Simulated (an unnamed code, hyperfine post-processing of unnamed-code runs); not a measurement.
# A contact shift by hand: 7Li in NaLiMnP2O7

A spin-polarised calculation (DFT, PBEsol+U, plane-wave PAW, default files (PAW set soft_2), collinear spin, scalar-relativistic; the unnamed code) with all Mn moments parallel (S = 2.5 each) puts a spin density ρ↑ − ρ↓ of -0.001398 e/Å³, counted along the moments, at one Li nucleus (2 Mn through links of 80 to 83° (2) and 90 to 98° (2)). Take g = 2, spin-only moments and Θ = 0 K (a pure Curie law); γ/2π of 7Li is 16.5483 MHz/T.

**Task.** Find the contact field, the hyperfine constant and the contact shift at 298 K and 290 K, supposing that the crystal is a paramagnet with these local moments at both.

1. A spin density ρ_s carries a moment density μB ρ_s, and the contact field is B_c = (2μ₀/3) μB ρ_s. For 1 e/Å³ that is 7.769 T, so B_c = -0.01086 T.

2. With H = A S·I summed over the ions, A = γB_c/(2πS) = 16.5483 × −0.01086 / 2.5 = -0.0719 MHz.

3. In a field B0 the paramagnet reaches only a fraction of saturation, M/M_sat = g μB (S + 1) B0 / [3 k_B (T − Θ)]. At 298 K this is 5.2595e-03 per tesla, or 2.47 % at 4.7 T.

4. The shift is that fraction of B_c over B0, so B0 drops out: δ = -0.01086 × 5.2595e-03 × 10⁶ = -57 ppm at 298 K.

5. At 290 K it scales by (298 − Θ)/(290 − Θ) = 1.028, to -59 ppm.

6. The sign says that the spin at the nucleus is opposite to the Mn moments, as where spin polarisation outweighs delocalisation. Over this level and the 2 others of the session's ladder with the same moment and an open gap (any hybrids aside), the field runs from -0.0293 to -0.0109 T. Orbital and pseudocontact parts are not included.

Measured cost of this study's runs, whether or not they are used above (unnamed code, NaLiMnP2O7, 24 atoms), all on 4 threads of Intel Xeon Platinum 8375C at 2.90GHz (Ice Lake), shared host:

| run | level | k-mesh | cutoff | runs | wall time |
| --- | --- | --- | --- | --- | --- |
| relaxation of atoms and fields at the nuclei | PBEsol+U, spin-polarised | 3×4×4 | 420 eV | 1 | 5.4 min |
| SCF and fields at the nuclei | PBEsol+U, spin-polarised | 4×4×4 | 420 eV | 3 | 57 to 75 s each |
| SCF and fields at the nuclei | LDA+U, spin-polarised | 4×4×4 | 420 eV | 1 | 58 s |
| SCF and fields at the nuclei | r2SCAN+U, spin-polarised | 4×4×4 | 500 eV | 1 | 2.1 min |
| SCF and fields at the nuclei (altered settings) | PBEsol+U, spin-polarised | 4×4×4 | 420 eV | 1 | 62 s |

[Hosts, paths, dates, database ids (printed as entryN), source tags and the programs' standing remarks are cut or masked in the printed files.]
